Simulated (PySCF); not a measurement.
C4H5ClSi, SMILES C=CC#C[SiH2]Cl.

Geometry optimised at r2SCAN-D4/def2-SVP. A frequency run showed that this geometry is not a minimum. The structure was generated by enumeration, and PubChem lists no compound with its InChIKey, so it may never have been made.

Level of theory: PySCF 2.14.0 with r2SCAN-D4/def2-SVP.

Frequencies are harmonic and unscaled.

Q: Estimate the vibrational spectrum. (Estimate from the structure and the level; the computed values follow.)

A: 
```tsv
mode	ν (cm⁻¹)	IR (km/mol)	Raman (Å⁴/amu)	depolarisation	moving atoms (share of kinetic energy)
1	30i	0.1	4.3	0.75	C 43 %, H 40 %, Si 12 %
2	58	0.8	4.9	0.70	C 47 %, Cl 38 %, H 10 %
3	124	4.4	4.9	0.75	C 64 %, H 30 %
4	188	3.8	6.2	0.67	C 55 %, Si 15 %, Cl 15 %, H 15 %
5	308	4.0	8.0	0.43	C 80 %, Cl 11 %
6	352	1.5	1.8	0.75	C 67 %, H 33 %
7	490	33.5	4.0	0.28	C 48 %, Si 39 %
8	549	77.2	4.7	0.28	Si 43 %, Cl 35 %, C 16 %
9	607	50.3	3.3	0.75	H 71 %, Si 18 %, C 10 %
10	610	20.7	7.3	0.34	C 57 %, H 22 %, Si 18 %
11	696	6.8	22.6	0.75	C 50 %, H 50 %
12	726	7.7	6.6	0.75	H 86 %, C 13 %
13	877	386.1	33.2	0.68	H 89 %, Si 9 %
14	934	37.5	4.7	0.75	H 72 %, C 28 %
15	948	138.4	36.9	0.57	H 96 %
16	984	34.8	1.6	0.36	C 50 %, H 47 %
17	995	16.4	1.3	0.75	H 91 %, C 9 %
18	1128	51.6	3.9	0.54	C 59 %, H 40 %
19	1292	3.0	20.9	0.39	H 75 %, C 25 %
20	1417	5.0	49.4	0.38	H 80 %, C 19 %
21	1664	9.3	231.5	0.27	C 86 %, H 14 %
22	2236	166.4	1098.4	0.23	C 87 %, H 13 %
23	2251	101.9	137.1	0.74	H 95 %
24	2251	54.6	139.1	0.23	H 85 %, C 13 %
25	3141	2.8	118.5	0.35	H 92 %
26	3156	1.5	164.6	0.12	H 94 %
27	3268	1.0	120.9	0.60	H 89 %, C 11 %
```
